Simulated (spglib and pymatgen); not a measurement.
TlCr3S5: monoclinic, a = 19.5170 Å, b = 3.5034 Å, c = 12.0933 Å, α = 90.00°, β = 122.40°, γ = 90.00°.

Question: Give the spacings of the planes (320) and (-2 1 2) and the angle between them.

Answer: d(320) = 1.669 Å, d(-2 1 2) = 3.028 Å, angle between normals 36.1°; both lie in the zone [4 -6 7].

Question: Compute d for (3 -1 3) and (-1 1 2) and their interplanar angle.

Answer: d(3 -1 3) = 1.968 Å, d(-1 1 2) = 3.004 Å, angle between normals 98.6°; both lie in the zone [-5 -9 2].

Question: Give the spacings of the planes (210) and (320) and the angle between them.

Answer: d(210) = 3.224 Å, d(320) = 1.669 Å, angle between normals 5.3°; both lie in the zone [001].

Structure: Materials Project mp-542443, relaxed with DFT. Analysis: spglib and pymatgen, 0.01 Å.
